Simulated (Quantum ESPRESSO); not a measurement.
Band structure of CdGe2O5 (P-1, 16 atoms in the cell).

```xyz
16
Lattice="5.2873 0.0000 0.0000 -1.5911 5.2280 0.0000 -1.4373 -2.3195 6.2671" Properties=species:S:1:pos:R:3 pbc="T T T"
Cd     1.9038    -0.1466     4.7996
Cd     0.3551     3.0551     1.4675
Ge     2.7594     1.0876     1.5671
Ge    -0.5005     1.8209     4.7000
Ge    -0.7186    -1.1597     3.1336
Ge     0.0000     0.0000     0.0000
O     -0.6982     3.2085     3.6895
O      2.9571    -0.3000     2.5776
O      0.6953     1.8709     5.9527
O      1.5636     1.0376     0.3144
O     -1.9957     1.4973     5.5231
O      4.2546     1.4112     0.7440
O     -1.4152     4.3594     1.5791
O      3.6741    -1.4509     4.6880
O      2.2324     2.4422     2.5052
O      0.0265     0.4663     3.7619
```

Method: PBEsol, PSlibrary PAW (PBE) pseudopotentials (plane waves; Quantum ESPRESSO).

Settings: ecutwfc = 55 Ry; ecutrho = 660 Ry; occupations = fixed; input_dft = pbesol; K_POINTS = automatic 3 3 3 0 0 0; nbnd = 62; conv_thr = 1e-11 Ry; mixing_beta = 0.3.

The starting cell comes from a database of computed structures (which also holds hypothetical and non-ambient phases and stackings), without a prior relaxation at this level. Its lattice was rescaled by a random factor within 2.5 % of one.

Predict the gap along the standard path and the places of the band edges.

The gap along the path is 2.07 eV, from Y|L to Γ; the smallest direct gap on it is 2.25 eV.

Levels in eV from the top of the valence band on the SCF mesh, bands 47 to 54:
```
point     47     48     49     50    51    52    53    54
-----  -----  -----  -----  -----  ----  ----  ----  ----
X      -0.86  -0.58  -0.36   0.03  4.54  4.98  5.25  6.33
Γ      -0.61  -0.60  -0.24  -0.15  2.10  5.37  5.62  6.17
```
